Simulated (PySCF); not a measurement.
Gas-phase reaction: SiHCl₃ → SiHCl₂ + Cl

Method: PySCF energies (xtb for GFN2) plus ideal-gas RRHO corrections (1 bar). † marks an energy on the PBE0/def2-TZVP geometry and frequencies; other levels use their own. CCSD(T) freezes the core. 6-31G* has spherical d functions here. Open shells (unrestricted): SiHCl₂ (multiplicity 2), Cl (multiplicity 2, electronic degeneracy 6); the rest are closed-shell singlets. GFN2 has no spin-polarisation term. Spin-orbit splitting is ignored; it lowers the true energy and changes the entropy of Cl. SiHCl₂: computed as isolated molecules; such fragments, hydroxides, amides, oligomers or adducts are transient or little studied in the gas. CCSD(T) isn't extrapolated to the basis-set limit; its ΔH°(298 K) is 425.9 kJ in def2-SVP and 451.8 kJ in def2-TZVPP. The harmonic model lacks anharmonicity and excited electronic states, which grow with temperature; levels with a mode under 35 cm⁻¹ are left out.

ΔH° and ΔS° at 298 K: CCSD(T)/def2-SVP† 426 kJ, 150 J/K; GFN2-xTB 440 kJ, 147 J/K; HF/6-31G* 330 kJ, 152 J/K; M06-2X/def2-TZVP† 458 kJ, 150 J/K.

Problem. With the heat capacities included, give log10 K (1 bar) at 600, 1000, 1600, 1800, 2000 K from CCSD(T)/def2-SVP†, GFN2-xTB, HF/6-31G*, M06-2X/def2-TZVP†.

Solution. 
| T (K) | CCSD(T)/def2-SVP† | GFN2-xTB | HF/6-31G* | M06-2X/def2-TZVP† |
|---|---|---|---|---|
| 600 | -29.2 | -30.6 | -20.8 | -32.0 |
| 1000 | -14.4 | -15.3 | -9.3 | -16.0 |
| 1600 | -6.1 | -6.8 | -2.9 | -7.1 |
| 1800 | -4.5 | -5.2 | -1.7 | -5.5 |
| 2000 | -3.3 | -3.9 | -0.7 | -4.1 |
